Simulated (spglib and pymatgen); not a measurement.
This cell was written in a non-standard basis with a shifted origin.

```
YbInPt
1.0
    3.79477     6.57274     0.00000
    0.00000     0.00000     4.01831
    3.79477    -6.57274     4.01831
In Pt Yb
3 3 3
Direct
  0.34292   0.29326   0.56477
  0.60328   0.55362   0.30441
  0.08256   0.81398   0.04405
  0.34292   0.05362   0.30441
  0.67626   0.88696   0.97108
  0.00959   0.22029   0.63775
  0.93948   0.05362   0.30441
  0.34292   0.45706   0.90097
  0.74636   0.65018   0.70785
```

Question: Find the space group, the conventional cell and the occupied Wyckoff positions.

Answer: Hexagonal, point group -6m2, Pearson symbol hP9; the primitive cell holds 9 atoms. Sites, in one of the equivalent choices of origin:

Space group P-62m (No. 189); a = b = 7.5895 Å, c = 4.0183 Å, α = β = 90.00°, γ = 120.00°

```csv
atom,site,symmetry,x,y,z
Yb,3f,m2m,0.0000,0.4034,0.0000
In,3g,m2m,0.2604,0.2604,0.5000
Pt,2d,-6..,0.3333,0.6667,0.5000
Pt,1a,-62m,0.0000,0.0000,0.0000
```

The structure is the DFT-relaxed one (GGA, GGA+U or r2SCAN) of Materials Project entry mp-1078378. Worked out with spglib and pymatgen to 0.01 Å.
